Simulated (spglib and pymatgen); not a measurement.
The cell below is in an arbitrary setting: basis, origin, orientation and order of atoms are not standard.

```xyz
11
Lattice="0.3406 -5.0418 -1.1545 5.9629 4.4649 0.4377 -3.0876 4.3646 5.8493" Properties=species:S:1:pos:R:3 pbc="T T T"
O     -1.0761     2.1915     3.3905
O      1.8606     6.6452     5.5319
O      2.9738     1.7948     1.3415
O     -1.3565     3.9290     5.2273
O      1.6697     3.9401     3.5236
O      0.3275     0.8779     1.3843
O      3.6440     4.4259     1.8648
Sc     0.4103     2.7950     4.6733
Sc     3.4606     2.7486     3.2278
Ti     1.9707     0.2012     1.0802
Ti     4.9877     0.9777     0.9716
```

Question: Determine the space group and list the independent atoms.

Answer: Monoclinic, point group 2/m, Pearson symbol mS22; the primitive cell holds 11 atoms. Sites, in one of the equivalent choices of origin:

Space group C2/m (No. 12); a = 6.3703 Å, b = 8.9220 Å, c = 5.1834 Å, α = γ = 90.00°, β = 100.26°

```
atom  site  symmetry       x       y       z
----  ----  --------  ------  ------  ------
Sc      4g         2  0.0000  0.3127  0.0000
Ti      4i         m  0.2550  0.0000  0.3950
O       8j         1  0.2286  0.1724  0.1996
O       4i         m  0.0677  0.5000  0.2687
O       2c       2/m  0.5000  0.5000  0.5000
```

Structure: Materials Project mp-753802, relaxed with DFT. (spglib and pymatgen; tolerance 0.01 Å.)
